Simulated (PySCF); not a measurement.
Gas-phase reaction: SiHCl₃ ⇌ SiHCl₂ + Cl

Energies from PySCF (xtb for GFN2), thermal terms from the rigid-rotor harmonic-oscillator model, ideal gas at 1 bar. † marks an energy on the PBE0/def2-TZVP geometry and frequencies; other levels use their own. MP2 and CCSD(T) freeze the core. 6-31G* has spherical d functions here. Open shells (unrestricted): SiHCl₂ (multiplicity 2), Cl (multiplicity 2, electronic degeneracy 6); the rest are closed-shell singlets. GFN2 has no spin-polarisation term. Spin-orbit splitting is ignored; it lowers the true energy and changes the entropy of Cl. B3LYP is the form with VWN-RPA correlation. SiHCl₂: computed as isolated molecules; such fragments, hydroxides, amides, oligomers or adducts are transient or little studied in the gas. MP2 isn't extrapolated to the basis-set limit; its ΔH°(298 K) is 443.7 kJ in def2-SVP and 476.2 kJ in def2-TZVPP. CCSD(T) isn't extrapolated to the basis-set limit; its ΔH°(298 K) is 425.9 kJ in def2-SVP and 451.8 kJ in def2-TZVPP. The harmonic model lacks anharmonicity and excited electronic states, which grow with temperature; levels with a mode under 35 cm⁻¹ are left out.

```
level               ΔE electronic, kJ  ΔH°(298 K), kJ  ΔS°(298 K), J/K  ΔG°(800 K), kJ
------------------  -----------------  --------------  ---------------  --------------
B3LYP/6-31G*                      422             417              151             296
CCSD(T)/def2-SVP†                 431             426              150             305
GFN2-xTB                          443             440              147             323
MP2/def2-SVP†                     449             444              150             323
PBE0/def2-SVP†                    449             444              150             323
r2SCAN/def2-TZVP†                 457             452              150             332
ωB97M-V/def2-TZVP†                478             473              150             352
```
ΔH° is lowest at B3LYP/6-31G* and highest at ωB97M-V/def2-TZVP†. No reference value is set beside these.
